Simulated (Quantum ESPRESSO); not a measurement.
# MnTeO4: Hubbard U from linear response

Linear response gives U from how a shell's filling answers a small shift of its potential. The runs below do this for MnTeO4.

Program: Quantum ESPRESSO 7.5. Level of theory: functionals named at each step; plane waves, U on orthogonalised atomic orbitals unless named otherwise, collinear spin, no spin–orbit coupling. Results are calculated unless marked as measured.

## (1) Starting point

The structure is monoclinic, space group P2/m (No. 10). The conventional cell has a = 5.165 Å, b = 3.128 Å, c = 5.912 Å, α = 90.00°, β = 115.57°, γ = 90.00°. Mn has 6 O at 2.12 to 2.59 Å nearest. Te has 6 O at 1.91 to 2.04 Å and 2 Te at 3.13 Å nearest. O has 1 Te at 1.91 Å and 2 Mn at 2.12 Å nearest. Nearest to O lie 2 Te at 2.04 Å and 1 Mn at 2.59 Å. Farther neighbours and most contacts between anions are not listed.

The cell comes from a database of computed structures, and need not be the one that the compound takes in experiment.

## (2) Choosing the state

The response depends on the magnetic state, so a state is chosen first, with a typed U.

One start converged, under PBE with U = 3.8 eV on Mn d, ortho-atomic projectors, Quantum ESPRESSO with GBRV potentials.

Input file pw.in:

```
&control
  calculation = 'scf'
  prefix = 'pw'
  outdir = './tmp/'
  pseudo_dir = './pseudo/'
  verbosity = 'low'
/
&system
  ibrav = 0
  nat = 6
  ntyp = 3
  ecutwfc = 45
  ecutrho = 360
  nbnd = 34
  occupations = 'smearing'
  smearing = 'fd'
  degauss = 0.00367493
  nspin = 2
  starting_magnetization(1) = 0.3000
/
&electrons
  conv_thr = 1.5e-08
  electron_maxstep = 120
  mixing_beta = 0.3
  mixing_mode = 'plain'
/
ATOMIC_SPECIES
  Mn 54.9380 Mn.upf
  Te 127.6000 Te.upf
  O 15.9990 O.upf
CELL_PARAMETERS angstrom
  5.16515500 0.00000000 0.00000000
  0.00000000 3.12775100 0.00000000
  -2.55192100 0.00000000 5.33243200
ATOMIC_POSITIONS crystal
  Mn 0.50000000 0.50000000 0.00000000
  Te 0.50000000 0.00000000 0.50000000
  O 0.33633200 0.00000000 0.73359800
  O 0.25260200 0.50000000 0.29964900
  O 0.66366800 0.00000000 0.26640200
  O 0.74739800 0.50000000 0.70035100
K_POINTS automatic
  5 7 4 0 0 0
HUBBARD {ortho-atomic}
U Mn-3d 3.8
```

Launch:

```sh
$ OMP_NUM_THREADS=1 mpirun -n 8 pw.x -nk 8 -in pw.in > pw.out
```

Output:

```text
Program PWSCF v.7.5 starts
[...]
unit-cell volume          =     581.3497 (a.u.)^3
     number of atoms/cell      =            6
[...]
number of electrons       =        45.00
     number of Kohn-Sham states=           34
     kinetic-energy cutoff     =      45.0000  Ry
     charge density cutoff     =     360.0000  Ry
     scf convergence threshold =      1.5E-08
[...]
Exchange-correlation= SLA  PW   PBE  PBE
[...]
Hubbard projectors: ortho-atomic
     Hubbard parameters of DFT+U (Dudarev formulation) in eV:
[...]
atomic species   magnetization
[...]
4 Sym. Ops., with inversion, found
[...]
number of k points=    44  Fermi-Dirac smearing, width (Ry)=  0.0037
[...]
Number of occupied Hubbard levels =    5.0000
     Atomic wfc used for Hubbard projectors are orthogonalized
[...]
iteration #  1     ecut=    45.00 Ry     beta= 0.30
[...]
Number of occupied Hubbard levels =    5.1106
     total energy              =    -366.39760881 Ry
     estimated scf accuracy    <       1.54589676 Ry
     total magnetization       =     5.00 Bohr mag/cell
     absolute magnetization    =     5.00 Bohr mag/cell
     iteration #  2     ecut=    45.00 Ry     beta= 0.30
[...]
total energy              =    -366.61902923 Ry
     estimated scf accuracy    <       0.08983666 Ry
     total magnetization       =     4.98 Bohr mag/cell
[...]
16.4205  17.1693
          k = 0.0000 0.0000-0.4843 (  2990 PWs)   bands (ev):
[...]
16.6005  17.2245
          k = 0.0000 0.2359 0.0000 (  2961 PWs)   bands (ev):
[...]
k = 0.0000 0.2359-0.4843 (  2974 PWs)   bands (ev):
[...]
k = 0.0000 0.4718-0.4843 (  2970 PWs)   bands (ev):
[...]
[... cut ...]
[...]
k = 0.4000 0.7077 0.1914 (  2949 PWs)   bands (ev):
[...]
k = 0.4000 0.7077 0.4336 (  2951 PWs)   bands (ev):
[...]
k = 0.4000 0.7077-0.2929 (  2953 PWs)   bands (ev):
[...]
17.5140  17.6488
          k = 0.4000 0.7077-0.0507 (  2954 PWs)   bands (ev):
[...]
3.8649   3.8934   4.0628   4.4048   8.0874  10.6039  10.6876  10.8330
    11.3775  11.6951  12.1896  13.0110  13.5929  15.3355  15.6177  16.1765
    17.2229  17.6122
     the Fermi energy is     6.4699 ev
!    total energy              =    -366.63155639 Ry
     estimated scf accuracy    <          7.3E-09 Ry
     smearing contrib. (-TS)   =      -0.00035595 Ry
     internal energy E=F+TS    =    -366.63120044 Ry
     The total energy is F=E-TS. E is the sum of the following terms:
     one-electron contribution =    -231.81960824 Ry
     hartree contribution      =     137.08683387 Ry
     xc contribution           =     -70.50211048 Ry
     ewald contribution        =    -201.43446120 Ry
     Hubbard energy            =       0.03814560 Ry
     total magnetization       =     4.96 Bohr mag/cell
     absolute magnetization    =     4.98 Bohr mag/cell
     convergence has been achieved in  11 iterations
=------------------------------------------------------------------------------=
   JOB DONE.
=------------------------------------------------------------------------------=
```

Elapsed: 20 s, on 8 MPI ranks of Arm Neoverse V2, shared host; peak memory 1.1 GiB.

Spin moment in the sphere by atom:

```csv
atom,spin moment in the sphere (μB)
Mn1,4.16
Te2,0.01
O3,0.02
O4,0.03
O5,0.02
O6,0.03
```

## (3) Reference state for the response (PBE, q = 0 alone, QE, GBRV)

The response needs a tightly converged ground state with the Hubbard machinery on and a vanishing or chosen U.

The potential files are GBRV's for PBE; pw.x takes the functional from them.

pw.in: that of step 2 with these lines changed.

```diff
@@ -14,2 +14,3 @@
   nbnd = 34
+  force_symmorphic = .true.
   occupations = 'smearing'
@@ -18,6 +19,6 @@
   nspin = 2
-  starting_magnetization(1) = 0.3000
+  starting_magnetization(1) = 0.3067
 /
 &electrons
-  conv_thr = 1.5e-08
+  conv_thr = 1.5e-11
   electron_maxstep = 120
@@ -42,4 +43,4 @@
 K_POINTS automatic
-  5 7 4 0 0 0
+  4 6 3 0 0 0
 HUBBARD {ortho-atomic}
-U Mn-3d 3.8
+U Mn-3d 1e-08
```

Output:

```text
[banner, memory and clock lines left out]
Program PWSCF v.7.5 starts
[...]
unit-cell volume          =     581.3497 (a.u.)^3
     number of atoms/cell      =            6
[...]
number of electrons       =        45.00
     number of Kohn-Sham states=           34
     kinetic-energy cutoff     =      45.0000  Ry
     charge density cutoff     =     360.0000  Ry
     scf convergence threshold =      1.5E-11
[...]
Exchange-correlation= SLA  PW   PBE  PBE
[...]
Hubbard projectors: ortho-atomic
     Hubbard parameters of DFT+U (Dudarev formulation) in eV:
[...]
atomic species   magnetization
[...]
4 Sym. Ops., with inversion, found
[...]
number of k points=    28  Fermi-Dirac smearing, width (Ry)=  0.0037
[...]
Number of occupied Hubbard levels =    5.0000
     Atomic wfc used for Hubbard projectors are orthogonalized
[...]
iteration #  1     ecut=    45.00 Ry     beta= 0.30
[...]
Number of occupied Hubbard levels =    5.0113
     total energy              =    -366.44557023 Ry
     estimated scf accuracy    <       1.51171784 Ry
     total magnetization       =     4.78 Bohr mag/cell
     absolute magnetization    =     4.78 Bohr mag/cell
     iteration #  2     ecut=    45.00 Ry     beta= 0.30
[...]
total energy              =    -366.66430119 Ry
     estimated scf accuracy    <       0.10683073 Ry
[...]
k = 0.2500-0.8257 0.1196 (  2946 PWs)   bands (ev):
[...]
k = 0.2500-0.8257 0.4425 (  2976 PWs)   bands (ev):
[...]
k = 0.2500-0.8257-0.2032 (  2956 PWs)   bands (ev):
[...]
k =-0.5000 0.0000-0.2393 (  2968 PWs)   bands (ev):
[...]
k =-0.5000 0.0000 0.0836 (  2977 PWs)   bands (ev):
[...]
k =-0.5000 0.2752-0.2393 (  2968 PWs)   bands (ev):
[...]
k =-0.5000 0.2752 0.0836 (  2968 PWs)   bands (ev):
[...]
k =-0.5000 0.5505-0.2393 (  2946 PWs)   bands (ev):
[...]
k =-0.5000 0.5505 0.0836 (  2949 PWs)   bands (ev):
[...]
k =-0.5000-0.8257-0.2393 (  2956 PWs)   bands (ev):
[...]
15.9809  17.3247
          k =-0.5000-0.8257 0.0836 (  2964 PWs)   bands (ev):
[...]
3.7434   3.8478   3.9402   4.3020   7.4967   8.5413   9.1031   9.1935
     9.3304  10.2346  12.2104  12.5264  13.7512  15.1734  15.5976  15.9901
    17.1588  17.5729
     the Fermi energy is     6.8914 ev
!    total energy              =    -366.68320620 Ry
     estimated scf accuracy    <          1.3E-11 Ry
     smearing contrib. (-TS)   =      -0.00083055 Ry
     internal energy E=F+TS    =    -366.68237565 Ry
     The total energy is F=E-TS. E is the sum of the following terms:
     one-electron contribution =    -231.54467799 Ry
     hartree contribution      =     136.70734446 Ry
     xc contribution           =     -70.41058093 Ry
     ewald contribution        =    -201.43446120 Ry
     Hubbard energy            =       0.00000000 Ry
     total magnetization       =     4.74 Bohr mag/cell
     absolute magnetization    =     4.77 Bohr mag/cell
     convergence has been achieved in  16 iterations
```

Elapsed: 20 s, on 8 MPI ranks; peak memory 1.1 GiB; 2.6 min of CPU time.

Read from the output:

| Property | Result |
| --- | --- |
| magnetization | 4.74 μB |
| final state | ferromagnetic |
| largest moment | 3.949 μB |

## (4) PBE, q = 0 alone, QE, GBRV

The cheapest recipe shifts the site in the one cell. hp.x does this by perturbation theory on a saved ground state with a vanishing U.

Input file hp.in:

```
&inputhp
  prefix = 'pw'
  outdir = './tmp/'
  nq1 = 1, nq2 = 1, nq3 = 1
  conv_thr_chi = 1.0e-06
  iverbosity = 2
/
```

Launch:

```sh
$ OMP_NUM_THREADS=1 mpirun -n 8 hp.x -nk 8 -in hp.in > hp.out
```

Output:

```text
[banner, memory and clock lines left out]
Program HP v.7.5 starts
[...]
Calculation of Hubbard parameters using the HP code based on DFPT
[...]
Exchange-correlation= PBE
[...]
unit-cell volume          =      581.3497 (a.u.)^3
     number of atoms/cell      =             6
[...]
Input Hubbard parameters (in eV):
[...]
The grid of q-points ( 1, 1, 1)  (  1 q-points ) :
[...]
Calculation for q #   1 = (   0.0000000   0.0000000   0.0000000 )
[...]
G cutoff =  868.7748  (  67055 G-vectors)     FFT grid: ( 60, 36, 72)
     G cutoff =  434.3874  (  23693 G-vectors)  smooth grid: ( 45, 25, 48)
[...]
Atomic wfc used for the projector on the Hubbard manifold are orthogonalized
[...]
atom #  1   q point #   1   iter #   1
[...]
chi:   1  -0.2297341852
[...]
atom #  1   q point #   1   iter #   2
[...]
chi:   1   0.0330033320   residue:    0.2627375172
[...]
atom #  1   q point #   1   iter #   3
[...]
chi:   1  -0.0924121642   residue:    0.1254154962
[...]
atom #  1   q point #   1   iter #   4
[...]
chi:   1  -0.0931305259   residue:    0.0007183617
[...]
atom #  1   q point #   1   iter #   5
[...]
chi:   1  -0.0909022095   residue:    0.0022283164
[...]
atom #  1   q point #   1   iter #   6
[...]
chi:   1  -0.0910108811   residue:    0.0001086716
[...]
chi:   1  -0.0914120240   residue:    0.0004011429
[...]
chi:   1  -0.0914299279   residue:    0.0000179039
[...]
chi:   1  -0.0914392809   residue:    0.0000093530
[...]
atom #  1   q point #   1   iter #  10
[...]
chi:   1  -0.0914493680   residue:    0.0000100871
[...]
atom #  1   q point #   1   iter #  11
[...]
chi:   1  -0.0914466624   residue:    0.0000027057
[...]
atom #  1   q point #   1   iter #  12
[...]
chi:   1  -0.0914465606   residue:    0.0000001018
[...]
CONVERGENCE HAS BEEN REACHED
[...]
q #   1 =  0.000000000   0.000000000   0.000000000
     Post-processing calculation of Hubbard parameters ...
[...]
```

It took 77 s on 8 MPI ranks; peak memory 1.4 GiB.

The response of each shell:

```csv
site,electrons,χ₀ (1/eV),χ (1/eV),U (eV)
Mn (site 1 of hp.x),5.209,-0.2297,-0.09145,6.58
```

For Mn the on-site elements alone give 1/χ₀ − 1/χ = 6.58 eV, and the program reports 6.58 eV from the full matrices.

U on Mn is 6.58 eV. All images of the site are shifted together here, so the value is not converged.

The response is measured on a state that is ferromagnetic, 3.9 μB.

## (5) SCF at the computed U (PBE+U (6.58 eV, computed), QE, GBRV)

A last run at the computed value shows what it does to the state.

pw.in: that of step 3 with these lines changed.

```diff
@@ -14,3 +14,2 @@
   nbnd = 34
-  force_symmorphic = .true.
   occupations = 'smearing'
@@ -22,3 +21,3 @@
 &electrons
-  conv_thr = 1.5e-11
+  conv_thr = 1.5e-08
   electron_maxstep = 120
@@ -45,2 +44,2 @@
 HUBBARD {ortho-atomic}
-U Mn-3d 1e-08
+U Mn-3d 6.58
```

Launch:

```sh
$ OMP_NUM_THREADS=1 mpirun -n 8 pw.x -nk 8 -in pw.in > pw.out
```

Output:

```text
[banner, memory and clock lines left out]
Program PWSCF v.7.5 starts
[...]
unit-cell volume          =     581.3497 (a.u.)^3
     number of atoms/cell      =            6
[...]
number of electrons       =        45.00
     number of Kohn-Sham states=           34
     kinetic-energy cutoff     =      45.0000  Ry
     charge density cutoff     =     360.0000  Ry
[...]
The total energy is F=E-TS. E is the sum of the following terms:
     one-electron contribution =    -231.80277969 Ry
     hartree contribution      =     137.10697790 Ry
     xc contribution           =     -70.52700418 Ry
     ewald contribution        =    -201.43446120 Ry
     Hubbard energy            =       0.05003139 Ry
     total magnetization       =     4.98 Bohr mag/cell
     absolute magnetization    =     5.00 Bohr mag/cell
     convergence has been achieved in  11 iterations
[key lines of the parts left out:]
!    total energy              =    -366.60740908 Ry
the Fermi energy is     6.1416 ev
```

Run time: 14 s. Hardware: 8 MPI ranks; peak memory 1.1 GiB.

This step gave:

| Item | Value |
| --- | --- |
| magnetization | 4.98 μB |
| final state | ferromagnetic |
| largest moment | 4.223 μB |

## (6) Reference state for the response (PBE, q-mesh 2×2×1, QE, GBRV)

The response needs a tightly converged ground state with the Hubbard machinery on and a vanishing or chosen U.

pw.in: that of step 5 with these lines changed.

```diff
@@ -14,2 +14,3 @@
   nbnd = 34
+  force_symmorphic = .true.
   occupations = 'smearing'
@@ -21,3 +22,3 @@
 &electrons
-  conv_thr = 1.5e-08
+  conv_thr = 1.5e-11
   electron_maxstep = 120
@@ -44,2 +45,2 @@
 HUBBARD {ortho-atomic}
-U Mn-3d 6.58
+U Mn-3d 1e-08
```

Output:

```text
[banner, memory and clock lines left out]
Program PWSCF v.7.5 starts
[...]
unit-cell volume          =     581.3497 (a.u.)^3
     number of atoms/cell      =            6
[...]
number of electrons       =        45.00
     number of Kohn-Sham states=           34
     kinetic-energy cutoff     =      45.0000  Ry
     charge density cutoff     =     360.0000  Ry
[...]
The total energy is F=E-TS. E is the sum of the following terms:
     one-electron contribution =    -231.54467799 Ry
     hartree contribution      =     136.70734446 Ry
     xc contribution           =     -70.41058093 Ry
     ewald contribution        =    -201.43446120 Ry
     Hubbard energy            =       0.00000000 Ry
     total magnetization       =     4.74 Bohr mag/cell
     absolute magnetization    =     4.77 Bohr mag/cell
     convergence has been achieved in  16 iterations
[key lines of the parts left out:]
!    total energy              =    -366.68320620 Ry
the Fermi energy is     6.8914 ev
```

Elapsed: 20 s, on 8 MPI ranks; peak memory 1.1 GiB; 2.6 min of CPU time.

Numbers from this step:

| Quantity | Value |
| --- | --- |
| magnetization | 4.74 μB |
| final state | ferromagnetic |
| largest moment | 3.949 μB |

## (7) PBE, q-mesh 2×2×1, QE, GBRV

A mesh of wavevectors stands for a supercell in which the shifted site is farther from its images. hp.x does this by perturbation theory on a saved ground state with a vanishing U.

Input file hp.in:

```
&inputhp
  prefix = 'pw'
  outdir = './tmp/'
  nq1 = 2, nq2 = 2, nq3 = 1
  conv_thr_chi = 1.0e-06
  iverbosity = 2
/
```

Launch:

```sh
$ OMP_NUM_THREADS=1 mpirun -n 8 hp.x -nk 8 -in hp.in > hp.out
```

Output:

```text
[banner, memory and clock lines left out]
Program HP v.7.5 starts
[...]
Calculation of Hubbard parameters using the HP code based on DFPT
[...]
Exchange-correlation= PBE
[...]
unit-cell volume          =      581.3497 (a.u.)^3
     number of atoms/cell      =             6
[...]
Input Hubbard parameters (in eV):
[...]
The grid of q-points ( 2, 2, 1)  (  4 q-points ) :
[...]
Calculation for q #   1 = (   0.0000000   0.0000000   0.0000000 )
[...]
G cutoff =  868.7748  (  67055 G-vectors)     FFT grid: ( 60, 36, 72)
     G cutoff =  434.3874  (  23693 G-vectors)  smooth grid: ( 45, 25, 48)
[...]
Atomic wfc used for the projector on the Hubbard manifold are orthogonalized
[...]
atom #  1   q point #   1   iter #   1
[...]
chi:   1  -0.2297341852
[...]
atom #  1   q point #   1   iter #   2
[...]
chi:   1   0.0330033320   residue:    0.2627375172
[...]
atom #  1   q point #   1   iter #   3
[...]
chi:   1  -0.0924121642   residue:    0.1254154962
[...]
chi:   1  -0.0931305259   residue:    0.0007183617
[...]
CONVERGENCE HAS BEEN REACHED
[...]
Calculation for q #   2 = (   0.0000000  -0.8256979   0.0000000 )
[...]
unit-cell volume          =     581.3497 (a.u.)^3
     number of atoms/cell      =            6
[...]
number of electrons       =        45.00
[...]
Hubbard parameters of DFT+U (Dudarev formulation) in eV:
[...]
atomic species   magnetization
[...]
CONVERGENCE HAS BEEN REACHED
[...]
Calculation for q #   4 = (  -0.5000000  -0.8256979  -0.2392830 )
[...]
unit-cell volume          =     581.3497 (a.u.)^3
     number of atoms/cell      =            6
[...]
number of electrons       =        45.00
     number of Kohn-Sham states=           34
     kinetic-energy cutoff     =      45.0000  Ry
     charge density cutoff     =     360.0000  Ry
     Exchange-correlation= PBE
[...]
Hubbard projectors: ortho-atomic
     Hubbard parameters of DFT+U (Dudarev formulation) in eV:
[...]
atomic species   magnetization
[...]
4 Sym. Ops., with inversion, found
[...]
number of k points=    56  Fermi-Dirac smearing, width (Ry)=  0.0037
[...]
Number of occupied Hubbard levels =    5.2085
     Atomic wfc used for Hubbard projectors are orthogonalized
[...]
G cutoff =  868.7748  (  67055 G-vectors)     FFT grid: ( 60, 36, 72)
     G cutoff =  434.3874  (  23693 G-vectors)  smooth grid: ( 45, 25, 48)
[...]
Atomic wfc used for the projector on the Hubbard manifold are orthogonalized
[...]
chi:   1  -0.5004156459
[...]
atom #  1   q point #   4   iter #  13
      chi:   1  -0.1043507498   residue:    0.0000021132
[...]
atom #  1   q point #   4   iter #  14
      chi:   1  -0.1043502738   residue:    0.0000004760
[...]
CONVERGENCE HAS BEEN REACHED
[...]
q #   1 =  0.000000000   0.000000000   0.000000000
     q #   2 =  0.000000000  -0.825697922   0.000000000
     q #   3 = -0.500000000   0.000000000  -0.239283033
     q #   4 = -0.500000000  -0.825697922  -0.239283033
     Post-processing calculation of Hubbard parameters ...
[...]
```

Elapsed: 5.7 min, on 8 MPI ranks; peak memory 1.7 GiB; 46 min of CPU time.

Site by site:

```csv
site,electrons,χ₀ (1/eV),χ (1/eV),U (eV)
Mn (site 1 of hp.x),5.209,-0.4009,-0.09852,7.43
```

For Mn the on-site elements alone give 1/χ₀ − 1/χ = 7.66 eV, and the program reports 7.43 eV from the full matrices.

Hubbard_parameters.dat:

```text
=-------------------------------------------------------------------------------=

                                 Hubbard U parameters:

       site n.  type  label  spin  new_type  new_label  manifold  Hubbard U (eV)
         1        1   Mn       1      1         Mn         3d       7.4269

  =-------------------------------------------------------------------------------=

          chi0 matrix :
   -0.400941    0.100747    0.034594    0.035866

    0.100747   -0.400941    0.035866    0.034594

    0.034594    0.035866   -0.400941    0.100747

    0.035866    0.034594    0.100747   -0.400941

          chi matrix :
   -0.098516    0.005733    0.000719    0.000618

    0.005733   -0.098516    0.000618    0.000719

    0.000719    0.000618   -0.098516    0.005733

    0.000618    0.000719    0.005733   -0.098516

        chi0^{-1} matrix :
   -2.759338   -0.766056   -0.411203   -0.416259

   -0.766056   -2.759338   -0.416259   -0.411203

   -0.411203   -0.416259   -2.759338   -0.766056

   -0.416259   -0.411203   -0.766056   -2.759338

        chi^{-1} matrix :
  -10.186211   -0.593793   -0.082327   -0.073018

   -0.593793  -10.186211   -0.073018   -0.082327

   -0.082327   -0.073018  -10.186211   -0.593793

   -0.073018   -0.082327   -0.593793  -10.186211

         Hubbard matrix :
    7.426873   -0.172263   -0.328876   -0.343242

   -0.172263    7.426873   -0.343242   -0.328876

   -0.328876   -0.343242    7.426873   -0.172263

   -0.343242   -0.328876   -0.172263    7.426873
```

U on Mn is 7.43 eV here against 6.58 eV (+13 %) in the run that differs in the way the response is sampled alone (PBE, q = 0 alone, QE, GBRV), at 3.8 times its CPU time (pw.x runs counted).

The response is measured on a state that is ferromagnetic, 3.9 μB.

[end of part 1 of 2]

[Logs and program files are shortened in this print: banners, set-up blocks, solver, clock and traceback lines can be left out without a mark of their own.]

[Logs are printed without paths, hosts, clocks, repeated set-up lines and the standing remarks that a program may print on its own settings, such as how far it seeks lower states.]

[Hosts, paths, dates, database ids (printed as entryN), source tags and the programs' standing remarks are cut or masked in the printed files.]

[Where a cell is said to come from a database of computed structures, the database is the Materials Project.]
